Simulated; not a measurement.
# Bands, cutoff and cost in G0W0 for BaSrYSbO6 (F-43m)

Aim: see how the G0W0 gap of BaSrYSbO6 (F-43m) on PBE moves with empty bands and screening cutoff, and what each rung costs.

Calculated with an electronic-structure code; G0W0 on PBE, plane waves, PAW; PAW set soft_1.

## (1) The starting structure

It takes space group F-43m (No. 216, cubic). The conventional cell has a = 8.465 Å, b = 8.465 Å, c = 8.465 Å, α = 90.00°, β = 90.00°, γ = 90.00°. Nearest to Ba lie 12 O at 2.99 Å. Nearest to Sr lie 12 O at 2.99 Å. Y has 6 O at 2.23 Å nearest. Sb has 6 O at 2.01 Å nearest. Nearest to O lie 1 Sb at 2.01 Å and 1 Y at 2.23 Å and 2 Sr at 2.99 Å and 2 Ba at 2.99 Å. Farther neighbours and most contacts between anions are not listed.

As a file:

```
Ba Sr Y Sb O
1.0
     0.00000    4.23260    4.23260
     4.23260    0.00000    4.23260
     4.23260    4.23260    0.00000
Ba Sr Y Sb O
1 1 1 1 6
Direct
  0.25000 0.25000 0.25000
  0.75000 0.75000 0.75000
  0.50000 0.50000 0.50000
  0.00000 0.00000 0.00000
  0.76308 0.23692 0.23692
  0.23692 0.76308 0.76308
  0.76308 0.76308 0.23692
  0.23692 0.23692 0.76308
  0.23692 0.76308 0.23692
  0.76308 0.23692 0.76308
```

The cell and positions are those that the Materials Project relaxed with its own functionals (PBE, PBE+U or r2SCAN), kept fixed. Spin-orbit coupling is left out unless a step names it.

## (2) 136 empty bands, screening to 54 eV

Now the one-shot GW correction: screening in the RPA, then the self-energy of the levels asked for. This step takes PAW set soft_1 files.

File input.yaml:

```yaml
crystal:
  lattice:
    - [0.0, 4.23260211, 4.23260211]
    - [4.23260211, 0.0, 4.23260211]
    - [4.23260211, 4.23260211, 0.0]
  atoms:
    - { symbol: Ba, position: [0.25, 0.25, 0.25] }
    - { symbol: Sr, position: [0.75, 0.75, 0.75] }
    - { symbol: "Y", position: [0.5, 0.5, 0.5] }
    - { symbol: Sb, position: [0.0, 0.0, 0.0] }
    - { symbol: O, position: [0.76308336, 0.23691664, 0.23691664] }
    - { symbol: O, position: [0.23691664, 0.76308336, 0.76308336] }
    - { symbol: O, position: [0.76308336, 0.76308336, 0.23691664] }
    - { symbol: O, position: [0.23691664, 0.23691664, 0.76308336] }
    - { symbol: O, position: [0.23691664, 0.76308336, 0.23691664] }
    - { symbol: O, position: [0.76308336, 0.23691664, 0.76308336] }
kpoints:
  mp_grid: { grid: [4, 4, 4] }
hamiltonian:
  xc: pbe
  pseudopotentials: { kind: paw, paw: { folder: soft_1 } }
scf:
  occupations: { method: fixed }
gw:
  n_empty_bands: 136
  ecut_chi: 54
  qp_bands: [v3, c3]
  qp_kpoints: band_edges
  screening: { model: contour_deformation }
```

Run with:

```
dft run input.yaml --threads 2 --pin off --max-ram 92160MiB --backend cuda --events-out ev --progress --plain --runs-dir out --devices 1 --max-vram 13GiB
```

Numbers of over 12 decimals in the logs are rounded to 6 here.

What it wrote:

```text
GPUs: using 1 of 1 available (devices: 1).
Engine: dft, x86_64-unknown-linux-gnu
Pseudopotentials: kind: paw
Pseudopotential: Ba, paw, valence charge 10, recommended cutoff 420 eV (normal), soft_1/Ba.paw
Pseudopotential: Sr, paw, valence charge 10, recommended cutoff 420 eV (normal), soft_1/Sr.paw
Pseudopotential: Y, paw, valence charge 11, recommended cutoff 420 eV (normal), soft_1/Y.paw
Pseudopotential: Sb, paw, valence charge 15, recommended cutoff 420 eV (normal), soft_1/Sb.paw
Pseudopotential: O, paw, valence charge 6, recommended cutoff 420 eV (normal), soft_1/O.paw
Functional definition: PBE
  parameter kappa = 0.804
  parameter beta = 0.066725
  exchange = pbe_x(kappa = kappa, mu = beta*pi^2/3)
  correlation = pbe_c(beta = beta)
device memory: the entry about to start is reckoned to put 2.5 GiB on a device that reports 39.7 GiB free (of which the cap on the GPU budget leaves the run 13.0 GiB)
GPU FFT provider: cuFFT
GPU libraries: cuBLAS 13.8.2, cuFFT 12.4.0, cuSOLVER 12.3.4
Crystal: 10 atoms, lattice volume = 151.653 Å³
Basis set: ecut = 420 eV, 2975 PW (Γ)
Bands: 51, of which v1, the nominal top of the filled ones, is band 41 counted from 1 (40 counted from 0)
Symmetry: 24 space group operations
Space group: F-43m (ITA 216), of the structure as read, at distance tolerance 5.3e-5 Å
k-points: 8 of 64 (time reversal used)
Non-local potential: Ba, projectors of the file, l = 0: 3, l = 1: 2, l = 2: 2, l = 3: 2
Non-local potential: Sr, projectors of the file, l = 0: 3, l = 1: 2, l = 2: 2
Non-local potential: Y, projectors of the file, l = 0: 3, l = 1: 2, l = 2: 2, l = 3: 1
Non-local potential: Sb, projectors of the file, l = 0: 2, l = 1: 2, l = 2: 2, l = 3: 1
Non-local potential: O, projectors of the file, l = 0: 2, l = 1: 2, l = 2: 1
PAW form: soft (Blöchl's): semilocal exchange-correlation on the pseudo side does not see the compensation charge
PAW one-centre angular grid: Ba, 194 points (default); XC on 64 Gauss nodes
PAW one-centre angular grid: Sr, 110 points (default); XC on 64 Gauss nodes
PAW one-centre angular grid: Y, 590 points (default); XC on 64 Gauss nodes
PAW one-centre angular grid: Sb, 590 points (default); XC on 64 Gauss nodes
PAW one-centre angular grid: O, 110 points (default); XC on 64 Gauss nodes
Initial density: superposition of atomic densities (chi_scale 0.1, normalization cell, long waves kept (reshape's long-wave potential 0.01 eV rms))
Initial wavefunctions: pseudopotential atomic-orbital guess
GPU buffer pool allocated for 91125 grid points (all kernels)
GPU transforms: local potential and band sums: pruned to the plane-wave sphere, on 45×45×45
Functional: x = pbe(κ = 0.804, μ = 0.219515), c = pbe(β = 0.066725)
SCF iter   1: F=—  HF=-23246.206037 eV  |F-HF|=—  |Δ(HF+E_count)|=         —  Δρ=5.92e-2  dr2=1.09e1  ethr=3.10e-3  ⟨swp⟩=5.8  Hψ=1574  notcnv=0  defer=47
preconditioner: auto → Resta (q_TF=auto, 2.463 Å⁻¹)  ε∞=3.6  [insulator: Δε(μ)=3.391 eV  Ē_g=16.287 eV  n_scr=50 (ndim 8)  ℏωp=26.3 eV  f_vac=0.000  ε∞_Penn≈3.6]
SCF iter   2: F=—  HF=-23243.707458 eV  |F-HF|=—  |Δ(HF+E_count)|=    2.50e0  Δρ=2.85e-2  dr2=1.94e0  ethr=3.10e-3  ⟨swp⟩=3.8  Hψ=772  notcnv=0  defer=52
SCF iter   3: F=—  HF=-23243.382047 eV  |F-HF|=—  |Δ(HF+E_count)|=   3.25e-1  Δρ=1.77e-2  dr2=3.31e-1  ethr=2.36e-3  ⟨swp⟩=3.1  Hψ=755  notcnv=0  defer=51
SCF iter   4: F=—  HF=-23243.332585 eV  |F-HF|=—  |Δ(HF+E_count)|=   4.95e-2  Δρ=4.84e-3  dr2=3.30e-2  ethr=4.03e-4  ⟨swp⟩=3.0  Hψ=637  notcnv=0  defer=55
SCF iter   5: F=—  HF=-23243.342841 eV  |F-HF|=—  |Δ(HF+E_count)|=   1.03e-2  Δρ=1.06e-3  dr2=2.11e-3  ethr=4.03e-5  ⟨swp⟩=3.6  Hψ=700  notcnv=0  defer=61
SCF iter   6: F=—  HF=-23243.343870 eV  |F-HF|=—  |Δ(HF+E_count)|=   1.03e-3  Δρ=2.10e-4  dr2=8.68e-5  ethr=2.58e-6  ⟨swp⟩=3.1  Hψ=584  notcnv=0  defer=61
SCF iter   7: F=—  HF=-23243.343933 eV  |F-HF|=—  |Δ(HF+E_count)|=   6.28e-5  Δρ=5.15e-5  dr2=6.04e-6  ethr=1.06e-7  ⟨swp⟩=2.0  Hψ=736  notcnv=0  defer=61
SCF iter   8: F=—  HF=-23243.343932 eV  |F-HF|=—  |Δ(HF+E_count)|=   1.91e-7  Δρ=1.26e-5  dr2=4.05e-7  ethr=7.37e-9  ⟨swp⟩=2.0  Hψ=671  notcnv=0  defer=61
SCF iter   9: F=-23243.343933 eV  HF=-23243.343933 eV  |F-HF|=1.75e-9  |Δ(HF+E_count)|=   8.95e-8  Δρ=2.75e-6  dr2=1.22e-8  ethr=1.22e-10  ⟨swp⟩=15.4  Hψ=2193  notcnv=0
SCF 1 converged in 9 iterations: F = -23243.343933 eV  dr2 = 1.22e-8
  greatest PAW one-centre occupation: 0.998 electrons in one spin orbital (limit 2), on the Sb atom at site 3 (counted from 0), in its partial waves of l = 2
device memory: the entry about to start is reckoned to put 3.1 GiB on a device that reports 39.4 GiB free (of which the cap on the GPU budget leaves the run 13.0 GiB)
NSCF: frozen V_eff on 8 k-points
the band table was solved once the SCF had ended and its energy, with any forces and stress, was formed, with the checks that follow a solve (1757 applications of the Hamiltonian). They found nothing against the state; the energy, forces and stress were not computed again (output.eigenvalues in the input reference)
device memory: the entry about to start is reckoned to put 3.0 GiB on a device that reports 39.5 GiB free (of which the cap on the GPU budget leaves the run 13.0 GiB)
NSCF: frozen V_eff on 8 k-points
G₀W₀ screening: q 1/8
[... further progress lines ...]
device memory: the entry about to start is reckoned to put 1.1 GiB on a device that reports 40.0 GiB free (of which the cap on the GPU budget leaves the run 13.0 GiB)
NSCF: frozen V_eff on 1 k-points
SCF converged after 9 iterations
Free energy (F): -23243.343933 eV
Harris-Foulkes:  -23243.343933 eV  (|F-HF|=1.75e-9)
Internal energy: -23243.343933 eV  (E = F + TS)
E sigma→0 (E₀):  -23243.343933 eV
Fermi energy:    8.825225 eV
--- Per-component energies (eV) ---
  E_band       = -300.636483
  E_kinetic    = 1888.245901
  E_local      = -5198.619784  (includes V_loc(G=0)·N_el)
  E_nonlocal   = 1059.898318
  E_hartree    = 1915.328703
  E_xc         = -1084.843129
  E_vxc        = -1134.427054  (∫ρ·V_xc dr)
  E_paw        = -16226.307296  (= ΣΔE_a)
  E_vpaw       = -746.397786  (= ΣTr[D̂ρ^β])
  E_aug_tail   = 0.004739  (compensation charges beyond the density's cutoff)
  E_ewald      = -5597.051384
  E_smearing   = -0.000000  (= −TS)
  E_closure    = -0.000000  (closes the sum)
  Σ components = -23243.343933   (vs F -23243.343933, Δ=0.00e0)
--- Band table (eV; the first three rows and the last of 8) ---
  k-point 0: bands = [... 37 lower, 8.1730, 8.8252, 8.8252, 8.8252, 12.3944, 13.6728, 13.6728, 14.1726, ... 6 higher]
  k-point 1: bands = [... 37 lower, 8.1534, 8.5543, 8.5543, 8.6850, 13.1920, 14.1248, 14.1248, 14.2793, ... 6 higher]
  k-point 2: bands = [... 37 lower, 8.1668, 8.3882, 8.3882, 8.4608, 14.0582, 14.4901, 14.4901, 14.4995, ... 6 higher]
  k-point 7: bands = [... 37 lower, 7.6462, 7.7392, 8.3670, 8.4428, 13.2605, 15.0683, 15.1449, 15.2472, ... 6 higher]
--- G₀W₀: contour deformation, 5 samples at zero and on the imaginary axis and 2 off it, 64 q-points, 136 empty bands' worth ---
  eigenvalues of the whole cell's RPA ε∞ on this k-mesh (on a slab, of 1 + 4πα/V) = 3.9931, 3.9931, 3.9931; static W/v taken at q = 0 is 0.250433
  bands read: the sum over 177 bands ends inside a degenerate multiplet in 4 slots, whose members it reads at an even weight; the widest, k=0: bands 177 to 179 (counted from 1) at 1/3 each
  gw.qp_kpoints: band_edges: 8 of 8 stored k-points solved, in 1 pass; an edge of the gap read off the rows below is read off those points alone
    ik  band        ε_KS         Σx   Σc(E_QP)       V_xc       Z   E_QP_lin       E_QP  E_QP is
     0    39      8.8252   -25.9130     4.9952   -20.5156  0.7610     8.4210     8.4231  root
     0    40      8.8252   -25.9130     4.9952   -20.5156  0.7610     8.4210     8.4231  root
     0    41      8.8252   -25.9130     4.9952   -20.5156  0.7610     8.4210     8.4231  root
     0    42     12.3944   -12.3275    -3.3997   -16.9758  0.8263    13.6547    13.6429  root
     0    43     13.6728    -6.0317    -3.8248   -10.8828  0.8420    14.7085    14.6991  root
     0    44     13.6728    -6.0317    -3.8248   -10.8828  0.8420    14.7085    14.6991  root
     1    39      8.5543   -25.3780     4.9389   -19.9804  0.7609     8.0928     8.0956  root
     1    40      8.5543   -25.3780     4.9389   -19.9804  0.7609     8.0928     8.0956  root
     1    41      8.6850   -25.7243     5.0022   -20.2885  0.7603     8.2488     8.2513  root
     1    42     13.1920   -13.7779    -3.3405   -18.6109  0.8151    14.7037    14.6844  root
     1    43     14.1248    -6.8079    -3.9642   -11.9518  0.8356    15.3180    15.3045  root
     1    44     14.1248    -6.8079    -3.9642   -11.9518  0.8356    15.3180    15.3045  root
     2    39      8.3882   -25.5106     4.8745   -20.2098  0.7622     7.9594     7.9618  root
     2    40      8.3882   -25.5106     4.8745   -20.2098  0.7622     7.9594     7.9618  root
     2    41      8.4608   -25.3934     4.9983   -19.9091  0.7594     7.9715     7.9747  root
     2    42     14.0582   -15.7468    -3.4649   -21.0812  0.7984    15.9665    15.9277  root
     2    43     14.4901    -8.4535    -4.1267   -13.9882  0.8241    15.9194    15.8981  root
     2    44     14.4901    -8.4535    -4.1267   -13.9882  0.8241    15.9194    15.8981  root
     3    39      8.3605   -25.1009     4.9220   -19.6847  0.7604     7.8628     7.8662  root
     3    40      8.3605   -25.1009     4.9220   -19.6847  0.7604     7.8628     7.8662  root
     3    41      8.7987   -25.8373     4.9903   -20.4359  0.7610     8.3854     8.3876  root
     3    42     13.1257   -14.5415    -3.3102   -19.4725  0.8131    14.7693    14.7464  root
     3    43     14.3741    -7.1260    -3.9071   -12.2227  0.8335    15.5775    15.5636  root
     3    44     14.3955    -7.4005    -3.7565   -12.3735  0.8313    15.6265    15.6120  root
[...]
6    43     14.9670    -9.2530    -4.3049   -15.0686  0.8136    16.5054    16.4777  root
     6    44     15.1616    -8.6177    -3.7848   -13.8247  0.8199    16.6063    16.5836  root
     7    39      7.7392   -25.0530     4.8349   -19.7491  0.7600     7.2671     7.2702  root
     7    40      8.3670   -25.1940     4.9817   -19.7159  0.7595     7.8673     7.8707  root
     7    41      8.4428   -25.2901     4.9338   -19.8771  0.7605     7.9605     7.9636  root
     7    42     13.2605   -15.6608    -3.3187   -20.8527  0.8090    15.1658    15.1336  root
     7    43     15.0683    -9.6240    -4.3833   -15.6250  0.8105    16.7193    16.6860  root
     7    44     15.1449    -9.7791    -4.3213   -15.6823  0.8090    16.7587    16.7268  root
```

The job ended after 13 s (1 × NVIDIA H100 80GB HBM3 (shared by 6 runs) with 2 threads of AMD EPYC 7R13 (Zen 3), shared host; peak memory 1.2 GiB).

This step gave:

```
bands summed                                 : 177
RPA ε∞ on this mesh (eigenvalues)            : 3.993, 3.993, 3.993
plane waves in the screening matrix          : 137
q-points in the mesh                         : 64
G0W0 gap on the mesh                         : 5.220 eV
k of the valence top                         : 0, 0, 0
k of the conduction bottom                   : 0, 0, 0
starting gap on the mesh                     : 3.569 eV
Z at the valence top                         : 0.7610
Z at the conduction bottom                   : 0.8263
least direct G0W0 gap on the computed points : 5.220 eV
```

The gap on the mesh goes from 3.57 eV to 5.22 eV, a correction of +1.65 eV. Between the two edge states, bare exchange in place of the xc potential would open the gap by 10.05 eV, and correlation takes back 8.39 eV.

## (3) 386 empty bands, screening to 108 eV

Another rung: the empty bands reach about as high as the screening cutoff, so the two stay in balance.

Changes to input.yaml since step 2:

```diff
@@ -24,4 +24,4 @@
 gw:
-  n_empty_bands: 136
-  ecut_chi: 54
+  n_empty_bands: 386
+  ecut_chi: 108
   qp_bands: [v3, c3]
```

What it wrote:

```text
GPUs: using 1 of 1 available (devices: 1).
[...]
GPU FFT provider: cuFFT
GPU libraries: cuBLAS 13.8.2, cuFFT 12.4.0, cuSOLVER 12.3.4
Crystal: 10 atoms, lattice volume = 151.653 Å³
Basis set: ecut = 420 eV, 2975 PW (Γ)
Bands: 51, of which v1, the nominal top of the filled ones, is band 41 counted from 1 (40 counted from 0)
Symmetry: 24 space group operations
[...]
k-points: 8 of 64 (time reversal used)
[...]
GPU buffer pool allocated for 91125 grid points (all kernels)
[...]
SCF iter   1: F=—  HF=-23246.206037 eV  |F-HF|=—  |Δ(HF+E_count)|=         —  Δρ=5.92e-2  dr2=1.09e1  ethr=3.10e-3  ⟨swp⟩=5.8  Hψ=1574  notcnv=0  defer=47
[...]
SCF iter   9: F=-23243.343933 eV  HF=-23243.343933 eV  |F-HF|=1.75e-9  |Δ(HF+E_count)|=   8.95e-8  Δρ=2.75e-6  dr2=1.22e-8  ethr=1.22e-10  ⟨swp⟩=15.4  Hψ=2193  notcnv=0
SCF 1 converged in 9 iterations: F = -23243.343933 eV  dr2 = 1.22e-8
[...]
NSCF: frozen V_eff on 8 k-points
[...]
G₀W₀ screening: q 1/8
[... further progress lines ...]
[...]
SCF converged after 9 iterations
Free energy (F): -23243.343933 eV
[...]
Internal energy: -23243.343933 eV  (E = F + TS)
E sigma→0 (E₀):  -23243.343933 eV
Fermi energy:    8.825225 eV
[...]
--- Band table (eV; the first three rows and the last of 8) ---
  k-point 0: bands = [... 37 lower, 8.1730, 8.8252, 8.8252, 8.8252, 12.3944, 13.6728, 13.6728, 14.1726, ... 6 higher]
  k-point 1: bands = [... 37 lower, 8.1534, 8.5543, 8.5543, 8.6850, 13.1920, 14.1248, 14.1248, 14.2793, ... 6 higher]
  k-point 2: bands = [... 37 lower, 8.1668, 8.3882, 8.3882, 8.4608, 14.0582, 14.4901, 14.4901, 14.4995, ... 6 higher]
  k-point 7: bands = [... 37 lower, 7.6462, 7.7392, 8.3670, 8.4428, 13.2605, 15.0683, 15.1449, 15.2472, ... 6 higher]
[...]
0    39      8.8252   -25.9130     4.7446   -20.5156  0.7537     8.1669     8.1724  root
     0    40      8.8252   -25.9130     4.7446   -20.5156  0.7537     8.1669     8.1724  root
     0    41      8.8252   -25.9130     4.7446   -20.5156  0.7537     8.1669     8.1724  root
     0    42     12.3944   -12.3275    -3.6621   -16.9758  0.8197    13.3873    13.3805  root
     0    43     13.6728    -6.0317    -4.0766   -10.8828  0.8401    14.4525    14.4473  root
     0    44     13.6728    -6.0317    -4.0766   -10.8828  0.8401    14.4525    14.4473  root
     1    39      8.5543   -25.3780     4.6941   -19.9804  0.7541     7.8442     7.8508  root
     1    40      8.5543   -25.3780     4.6941   -19.9804  0.7541     7.8442     7.8508  root
[...]
7    41      8.4428   -25.2901     4.6911   -19.8771  0.7538     7.7138     7.7209  root
     7    42     13.2605   -15.6608    -3.7631   -20.8527  0.8009    14.7062    14.6892  root
     7    43     15.0683    -9.6240    -4.7511   -15.6250  0.8066    16.3368    16.3182  root
     7    44     15.1449    -9.7791    -4.6904   -15.6823  0.8049    16.3752    16.3577  root
```

The job ended after 28 s (1 × NVIDIA H100 80GB HBM3 (shared by 6 runs) with 2 threads; peak memory 1.6 GiB; 43 s of CPU time).

Numbers from this step:

```yaml
bands_summed: 427
rpa_eps_infinity_on_this_mesh_eigenvalues: 3.955, 3.955, 3.955
plane_waves_in_the_screening_matrix: 387
q_points_in_the_mesh: 64
g0w0_gap_on_the_mesh: 5.208 eV
k_of_the_valence_top: 0, 0, 0
k_of_the_conduction_bottom: 0, 0, 0
starting_gap_on_the_mesh: 3.569 eV
z_at_the_valence_top: 0.7537
z_at_the_conduction_bottom: 0.8197
least_direct_g0w0_gap_on_the_computed_points: 5.208 eV
```

Against the run with 4×4×4 mesh, 136 empty bands, screening to 54 eV, PAW set soft_1 files, the gap moves by −0.012 eV.

## (4) 831 empty bands, screening to 180 eV

Changes to input.yaml since step 3:

```diff
@@ -24,4 +24,4 @@
 gw:
-  n_empty_bands: 386
-  ecut_chi: 108
+  n_empty_bands: 831
+  ecut_chi: 180.0
   qp_bands: [v3, c3]
```

What it wrote:

```text
GPUs: using 1 of 1 available (devices: 1).
[...]
GPU FFT provider: cuFFT
GPU libraries: cuBLAS 13.8.2, cuFFT 12.4.0, cuSOLVER 12.3.4
Crystal: 10 atoms, lattice volume = 151.653 Å³
Basis set: ecut = 420 eV, 2975 PW (Γ)
Bands: 51, of which v1, the nominal top of the filled ones, is band 41 counted from 1 (40 counted from 0)
Symmetry: 24 space group operations
[...]
k-points: 8 of 64 (time reversal used)
[...]
1    40      8.5543   -25.3780     4.4639   -19.9804  0.7504     7.6086     7.6206  root
[...]
7    41      8.4428   -25.2901     4.4629   -19.8771  0.7501     7.4801     7.4928  root
     7    42     13.2605   -15.6608    -4.0703   -20.8527  0.7972    14.3919    14.3820  root
     7    43     15.0683    -9.6240    -4.9228   -15.6250  0.8052    16.1599    16.1464  root
     7    44     15.1449    -9.7791    -4.8630   -15.6823  0.8035    16.1976    16.1851  root
[key lines of the parts left out:]
SCF converged after 9 iterations
Free energy (F): -23243.343933 eV
Fermi energy:    8.825225 eV
```

Wall time 79 s (1 × NVIDIA H100 80GB HBM3 (shared by 6 runs) with 2 threads); peak memory 2.6 GiB; 1.9 min of CPU time.

Numbers from this step:

- bands summed: 872
- RPA ε∞ on this mesh (eigenvalues): 3.935, 3.935, 3.935
- plane waves in the screening matrix: 869
- G0W0 gap on the mesh: 5.252 eV
- k of the valence top: 0, 0, 0
- k of the conduction bottom: 0, 0, 0
- starting gap on the mesh: 3.569 eV
- least direct G0W0 gap on the computed points: 5.252 eV

Against the run with 4×4×4 mesh, 386 empty bands, screening to 108 eV, PAW set soft_1 files, the gap moves by +0.04 eV.

(Part 1 of 2 ends here.)

[Paths, hosts, dates, memory and timing lines, banners, echoed tables and standing remarks are left out of the program output.]

[Logs are printed without paths, hosts, clocks, repeated set-up lines and the standing remarks that a program may print on its own settings, such as how far it seeks lower states.]

[Runs of the session that timed out or met a known fault of the program may be left out.]

[Cells called generated may have been cut or substituted from an entry of the Crystallography Open Database or the Materials Project.]

[Hosts, paths, dates, database ids (printed as entryN), source tags and the programs' standing remarks are cut or masked in the printed files.]
